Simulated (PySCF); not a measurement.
A structure optimised at PBE0-D3(BJ)/def2-SVP, used in a PySCF frequency run:

```xyz
9

Cl     2.0116    -0.4505     0.0000
Si     0.2893     0.6557     0.0000
O     -0.7458     0.2065     1.2459
C     -1.8214    -0.4309     0.6697
C     -1.8214    -0.4309    -0.6697
O     -0.7458     0.2065    -1.2459
H      0.6520     2.0825     0.0000
H     -2.5549    -0.8684     1.3448
H     -2.5549    -0.8684    -1.3448
```

Q: Write its SMILES, formula and point group.

A: Cl[SiH]1OC=CO1, C2H3ClO2Si, Cs

Q: What are its rotational constants (standard atomic weights)?

A: 5.3281, 1.7584, 1.5757 GHz
